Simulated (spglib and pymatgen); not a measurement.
**LaSi4Ni9 structure problem**

Space group I4/mcm (No. 140); a = b = 7.846 Å, c = 11.437 Å, α = β = γ = 90.00°

```
atom  site  symmetry       x       y       z
----  ----  --------  ------  ------  ------
La      4a       422  0.0000  0.0000  0.2500
Si     16l       ..m  0.3297  0.1703  0.1173
Ni     16k       m..  0.0688  0.2043  0.0000
Ni     16l       ..m  0.1309  0.3691  0.1848
Ni      4d      m.mm  0.0000  0.5000  0.0000
```

Problem. Which reflections appear in the electron diffraction pattern down [101]?

Solution. one of each Friedel pair, out to 0.69 1/Å (kinematic intensities, thin crystal, no double diffraction; above 0.5 % of the strongest):

```
hkl      g (1/Å)  d (Å)  I (%)
-------  -------  -----  -----
020        0.255  3.923    7.3
1 2 -1     0.298  3.354    2.0
1 -2 -1    0.298  3.354    2.0
2 0 -2     0.309  3.235     24
2 2 -2     0.401  2.496     78
2 -2 -2    0.401  2.496     78
040        0.510  1.961     14
3 2 -3     0.529  1.890    100
3 -2 -3    0.529  1.890    100
1 4 -1     0.533  1.877     80
1 -4 -1    0.533  1.877     80
4 0 -4     0.618  1.617     82
4 2 -4     0.669  1.495     32
4 -2 -4    0.669  1.495     32
3 4 -3     0.689  1.451    2.5
3 -4 -3    0.689  1.451    2.5
```

Coordinates from mp-11726 of the Materials Project (computed, not measured). Worked out with spglib and pymatgen to 0.01 Å.
